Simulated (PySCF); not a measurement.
Gas-phase reaction: C2F5 + CF4 → 3 CF3

Energies from PySCF, thermal terms from the rigid-rotor harmonic-oscillator model, ideal gas at 1 bar. † marks an energy on the PBE0/def2-TZVP geometry and frequencies; other levels use their own. MP2 and CCSD(T) freeze the core. 6-31G* has spherical d functions here. Open shells (unrestricted): C2F5 (multiplicity 2), CF3 (multiplicity 2); the rest are closed-shell singlets. B3LYP is the form with VWN-RPA correlation. C2F5: computed as isolated molecules; such fragments, hydroxides, amides, oligomers or adducts are transient or little studied in the gas. MP2 isn't extrapolated to the basis-set limit; its ΔH°(298 K) is 431.9 kJ in def2-SVP and 429.2 kJ in def2-TZVPP. CCSD(T) isn't extrapolated to the basis-set limit. The harmonic model lacks anharmonicity and excited electronic states, which grow with temperature; levels with a mode under 35 cm⁻¹ are left out. Internal rotation in C2F5 is treated as a harmonic vibration of one conformer, which makes the entropy rough.

```json
[
 {"level": "B3LYP/6-31G*", "ΔE electronic, kJ": "426", "ΔH°(298 K), kJ": "416", "ΔS°(298 K), J/K": "189", "ΔG°(1200 K), kJ": "196"},
 {"level": "B3LYP/def2-TZVP†", "ΔE electronic, kJ": "393", "ΔH°(298 K), kJ": "383", "ΔS°(298 K), J/K": "191", "ΔG°(1200 K), kJ": "161"},
 {"level": "BLYP/def2-TZVP†", "ΔE electronic, kJ": "372", "ΔH°(298 K), kJ": "362", "ΔS°(298 K), J/K": "191", "ΔG°(1200 K), kJ": "140"},
 {"level": "CCSD(T)/def2-SVP†", "ΔE electronic, kJ": "437", "ΔH°(298 K), kJ": "427", "ΔS°(298 K), J/K": "191", "ΔG°(1200 K), kJ": "205"},
 {"level": "MP2/def2-SVP†", "ΔE electronic, kJ": "442", "ΔH°(298 K), kJ": "432", "ΔS°(298 K), J/K": "191", "ΔG°(1200 K), kJ": "210"},
 {"level": "MP2/def2-TZVPP†", "ΔE electronic, kJ": "439", "ΔH°(298 K), kJ": "429", "ΔS°(298 K), J/K": "191", "ΔG°(1200 K), kJ": "208"},
 {"level": "PBE/def2-TZVP†", "ΔE electronic, kJ": "399", "ΔH°(298 K), kJ": "389", "ΔS°(298 K), J/K": "191", "ΔG°(1200 K), kJ": "167"},
 {"level": "PBE0/def2-QZVP†", "ΔE electronic, kJ": "407", "ΔH°(298 K), kJ": "397", "ΔS°(298 K), J/K": "191", "ΔG°(1200 K), kJ": "175"},
 {"level": "LDA/def2-TZVP†", "ΔE electronic, kJ": "480", "ΔH°(298 K), kJ": "470", "ΔS°(298 K), J/K": "191", "ΔG°(1200 K), kJ": "248"},
 {"level": "ωB97X-V/def2-TZVP†", "ΔE electronic, kJ": "434", "ΔH°(298 K), kJ": "423", "ΔS°(298 K), J/K": "191", "ΔG°(1200 K), kJ": "202"}
]
```
ΔH° is lowest at BLYP/def2-TZVP† and highest at LDA/def2-TZVP†. No reference value is set beside these.
